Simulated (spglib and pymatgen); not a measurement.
This cell was written in a non-standard basis with a shifted origin.

```
CELL_PARAMETERS angstrom
     -8.49930    -8.51149     6.72131
     -0.92635     1.31503    -8.53462
      1.08040    -2.88690    -2.28961
ATOMIC_POSITIONS crystal
  Gd 0.50038 0.39569 0.70177
  Gd 0.34626 0.74157 0.35589
  Gd 0.00038 0.45861 0.63885
  Gd 0.84626 0.80449 0.29297
  S  0.17332 0.60009 0.99737
  S  0.57984 0.83626 0.26120
  S  0.67332 0.60009 0.99737
  S  0.26680 0.02322 0.07424
  S  0.47898 0.07930 0.51816
  S  0.97898 0.73220 0.86526
  S  0.76680 0.36392 0.73354
  S  0.07984 0.17696 0.92050
  S  0.36766 0.46798 0.12948
  S  0.86766 0.12088 0.47658
  Sn 0.67332 0.10009 0.49737
  Sn 0.17332 0.10009 0.49737
```

### Question
Reduce this cell to its standard setting and name the space group.

### Answer
Orthorhombic, point group mmm, Pearson symbol oP16; the primitive cell holds 16 atoms. Sites, in one of the equivalent choices of origin:

Space group Pbam (No. 55); a = 7.790 Å, b = 11.366 Å, c = 3.840 Å, α = 90.00°, β = 90.00°, γ = 90.00°

| atom | site | symmetry | x | y | z |
|---|---|---|---|---|---|
| Gd | 4h | ..m | 0.4685 | 0.1729 | 0.5000 |
| Sn | 2a | ..2/m | 0.0000 | 0.0000 | 0.0000 |
| S | 4g | ..m | 0.1735 | 0.1943 | 0.0000 |
| S | 2c | ..2/m | 0.0000 | 0.5000 | 0.0000 |
| S | 4h | ..m | 0.3296 | 0.4065 | 0.5000 |

The structure is the DFT-relaxed one (GGA, GGA+U or r2SCAN) of Materials Project entry mp-561122. Worked out with spglib and pymatgen to 0.01 Å.
